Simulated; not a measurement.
Two G0W0 runs on K2LiScI6 (double perovskite (elpasolite)) (Fm-3m).

```
K Li Sc I
1.0
     0.00000    5.60800    5.60800
     5.60800    0.00000    5.60800
     5.60800    5.60800    0.00000
K Li Sc I
2 1 1 6
Direct
  0.25000 0.25000 0.25000
  0.75000 0.75000 0.75000
  0.00000 0.00000 0.00000
  0.50000 0.50000 0.50000
  0.24947 0.75053 0.75053
  0.24947 0.75053 0.24947
  0.75053 0.24947 0.75053
  0.75053 0.24947 0.24947
  0.75053 0.75053 0.24947
  0.24947 0.24947 0.75053
```

The structure was relaxed with PBEsol-D3(BJ). The runs that relaxed it are not among those shown. Spin-orbit coupling is left out unless a run names it. PAW set soft_2, made with PBE.

The first (start PBEsol, 2×2×2 mesh, 1052 empty bands, screening to 120 eV; 4 threads of Arm Neoverse V1, shared host) gave, on its mesh: starting gap 1.91 eV, G0W0 gap 3.92 eV, RPA ε∞ (mean) 5.31, 4.4 min.

The second gave: starting gap 1.91 eV, G0W0 gap 3.79 eV, RPA ε∞ (mean) 5.33, 25 s.

**Question.** What was changed in the input? Choose among start, files, mesh, bands and cutoff, frequency model or another key.

Changed: empty bands from 1052 to 266 and screening cutoff (eV) from 120.0 to 48. The starting gap stayed, which rules out the functional and points to the GW step. Other changes could give like numbers; this is the one that was made.

Limits: not at the basis limit; no spin-orbit coupling; coarse k mesh.

[Paths, hosts, dates, memory and timing lines, banners, echoed tables and standing remarks are left out of the program output.]

[Logs are printed without paths, hosts, clocks, repeated set-up lines and the standing remarks that a program may print on its own settings, such as how far it seeks lower states.]

[Runs of the session that timed out or met a known fault of the program may be left out.]

[Cells called generated may have been cut or substituted from an entry of the Crystallography Open Database or the Materials Project.]

[Hosts, paths, dates, database ids (printed as entryN), source tags and the programs' standing remarks are cut or masked in the printed files.]
